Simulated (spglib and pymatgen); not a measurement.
Film: Ce(Al2Fe)4, I4/mmm (No. 139), a = b = 8.7849 Å, c = 4.9735 Å, α = β = γ = 90.00°.

Substrate: Cu, Fm-3m (No. 225), a = b = c = 3.5774 Å, α = β = γ = 90.00°; face (111).

Task: How well do low-index faces of Ce(Al2Fe)4 match Cu (111)? Give a small common cell within about 3 % in length and 1 % in angle.

Result: Several could match; the one computed here: lattice matching after Zur and McGill, cells up to 250 Å², about 3 % in length and 1 % in angle, strain as put on the film; geometry alone, chemistry at the interface ignored.

| film face | film meshes | substrate meshes | area (Å²) | side 1 (Å) | side 2 (Å) | angle (°) | strain 1 (%) | strain 2 (%) |
|---|---|---|---|---|---|---|---|---|
| (001) | 2 | 28 | 155.2 | 8.76 | 17.71 | 90.0 | -0.3 | +0.8 |
| (100) | 1 | 8 | 44.3 | 5.06 | 8.76 | 90.0 | +1.7 | -0.3 |
| (110) | 4 | 22 | 121.9 | 6.69 | 18.24 | 87.0 | +0.0 | -1.3 |
| (101) | 1 | 8 | 44.3 | 6.69 | 6.69 | 81.8 | +0.0 | +0.0 |

Cu: Structure: Materials Project mp-30, relaxed with DFT.

The structure is the DFT-relaxed one (GGA, GGA+U or r2SCAN) of Materials Project entry mp-16486. Analysis: spglib and pymatgen, 0.01 Å.
